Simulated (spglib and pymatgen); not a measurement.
PrH₃: one structure

PrH3: tetragonal, a = 3.7059 Å, b = 3.7059 Å, c = 6.0095 Å, α = 90.00°, β = 90.00°, γ = 90.00°.

Task: Compute d for (-1 1 0) and (013) and their interplanar angle.

Result: d(-1 1 0) = 2.620 Å, d(013) = 1.762 Å, angle between normals 70.4°; both lie in the zone [3 3 -1].

Task: Give the spacings of the planes (3 -1 1) and (3 0 -2) and the angle between them.

Result: d(3 -1 1) = 1.150 Å, d(3 0 -2) = 1.143 Å, angle between normals 38.0°; both lie in the zone [293].

Task: Give the spacings of the planes (2 3 -2) and (-1 0 3) and the angle between them.

Result: d(2 3 -2) = 0.973 Å, d(-1 0 3) = 1.762 Å, angle between normals 122.3°; both lie in the zone [9 -4 3].

Structure: Materials Project mp-981547, relaxed with DFT. Worked out with spglib and pymatgen to 0.01 Å.
